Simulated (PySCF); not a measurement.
Gas-phase reaction: 2 GeHCl3 + GeHCl → 2 GeCl3 + GeH3Cl

Method: PySCF energies plus ideal-gas RRHO corrections (1 bar). † marks an energy on the PBE0/def2-TZVP geometry and frequencies; other levels use their own. MP2 freezes the core. Open shells (unrestricted): GeCl3 (multiplicity 2); the rest are closed-shell singlets. Ge: all electrons, no relativistic terms. GeHCl, GeCl3: computed as isolated molecules; such fragments, hydroxides, amides, oligomers or adducts are transient or little studied in the gas. MP2 isn't extrapolated to the basis-set limit; its ΔH°(298 K) is 122.7 kJ in def2-SVP and 125.4 kJ in def2-TZVPP. The harmonic model lacks anharmonicity and excited electronic states, which grow with temperature; levels with a mode under 35 cm⁻¹ are left out.

ΔH° and ΔS° at 298 K: HF/def2-TZVP† 81 kJ, 13 J/K; M06-2X/def2-TZVP† 105 kJ, 13 J/K; MP2/def2-TZVPP† 125 kJ, 13 J/K; PBE/def2-SVP 91 kJ, 15 J/K; PBE/def2-TZVP† 91 kJ, 13 J/K; PBE0/def2-QZVP† 100 kJ, 13 J/K.

### Question
With the heat capacities included, give log10 K (1 bar) at 800, 1400, 1600, 1800, 2500 K from HF/def2-TZVP†, M06-2X/def2-TZVP†, MP2/def2-TZVPP†, PBE/def2-SVP, PBE/def2-TZVP†, PBE0/def2-QZVP†.

### Answer
```json
[
 {"T (K)": "800", "HF/def2-TZVP†": "-4.6", "M06-2X/def2-TZVP†": "-6.2", "MP2/def2-TZVPP†": "-7.5", "PBE/def2-SVP": "-5.2", "PBE/def2-TZVP†": "-5.3", "PBE0/def2-QZVP†": "-5.9"},
 {"T (K)": "1400", "HF/def2-TZVP†": "-2.4", "M06-2X/def2-TZVP†": "-3.3", "MP2/def2-TZVPP†": "-4.1", "PBE/def2-SVP": "-2.6", "PBE/def2-TZVP†": "-2.8", "PBE0/def2-QZVP†": "-3.1"},
 {"T (K)": "1600", "HF/def2-TZVP†": "-2.0", "M06-2X/def2-TZVP†": "-2.8", "MP2/def2-TZVPP†": "-3.5", "PBE/def2-SVP": "-2.2", "PBE/def2-TZVP†": "-2.4", "PBE0/def2-QZVP†": "-2.6"},
 {"T (K)": "1800", "HF/def2-TZVP†": "-1.7", "M06-2X/def2-TZVP†": "-2.4", "MP2/def2-TZVPP†": "-3.0", "PBE/def2-SVP": "-1.9", "PBE/def2-TZVP†": "-2.0", "PBE0/def2-QZVP†": "-2.3"},
 {"T (K)": "2500", "HF/def2-TZVP†": "-1.1", "M06-2X/def2-TZVP†": "-1.6", "MP2/def2-TZVPP†": "-2.0", "PBE/def2-SVP": "-1.2", "PBE/def2-TZVP†": "-1.3", "PBE0/def2-QZVP†": "-1.5"}
]
```
